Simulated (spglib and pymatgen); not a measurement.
Space group Cmce (No. 64); a = 20.507 Å, b = 7.545 Å, c = 14.085 Å, α = 90.00°, β = 90.00°, γ = 90.00°

| atom | site | symmetry | x | y | z |
|---|---|---|---|---|---|
| Cs | 8f | m.. | 0.0000 | 0.3641 | 0.1803 |
| Cs | 16g | 1 | 0.3245 | 0.1467 | 0.1255 |
| Fe | 8d | 2.. | 0.0804 | 0.0000 | 0.0000 |
| Se | 8f | m.. | 0.0000 | 0.2890 | 0.4340 |
| Se | 16g | 1 | 0.1460 | 0.1372 | 0.1180 |

Q: Decompose the zone-centre vibrations into irreducible representations and say which are IR or Raman active.

A: Point group mmm, 28 atoms in the primitive cell, 84 modes. Γ = 11Ag + 10B1g + 10B2g + 11B3g + 9Au + 12B1u + 12B2u + 9B3u. Acoustic: B1u + B2u + B3u. IR active: 11B1u + 11B2u + 8B3u. Raman active: 11Ag + 10B1g + 10B2g + 11B3g. Silent: 9Au. (Labels as in phonopy's character tables, standard setting.)

Structure: Materials Project mp-1194302, relaxed with DFT. (spglib and pymatgen; tolerance 0.01 Å.)
